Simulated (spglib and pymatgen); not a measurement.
Space group P4/nmm, origin choice 1 (No. 129); a = 4.1851 Å, b = 4.1851 Å, c = 7.6623 Å, α = 90.00°, β = 90.00°, γ = 90.00°

```csv
atom,site,symmetry,x,y,z
Pb,2c,4mm,0.5000,0.0000,0.1906
Br,2c,4mm,0.0000,0.5000,0.3473
F,2a,-4m2,0.0000,0.0000,0.0000
```

Q: List the spots of the zero-order Laue zone for the beam along [100].

A: one of each Friedel pair, out to 0.54 1/Å (kinematic intensities, thin crystal, no double diffraction; above 0.5 % of the strongest):

```
hkl     g (1/Å)  d (Å)  I (%)
------  -------  -----  -----
001       0.131  7.662    3.6
002       0.261  3.831     40
011       0.272  3.673     13
0 1 -1    0.272  3.673     13
012       0.354  2.826     74
0 1 -2    0.354  2.826     74
003       0.392  2.554    1.0
013       0.459  2.180     12
0 1 -3    0.459  2.180     12
020       0.478  2.093    100
021       0.495  2.019    1.6
0 2 -1    0.495  2.019    1.6
004       0.522  1.916    0.7
022       0.545  1.836     14
0 2 -2    0.545  1.836     14
```

Coordinates from mp-23008 of the Materials Project (computed, not measured). (spglib and pymatgen; tolerance 0.01 Å.)
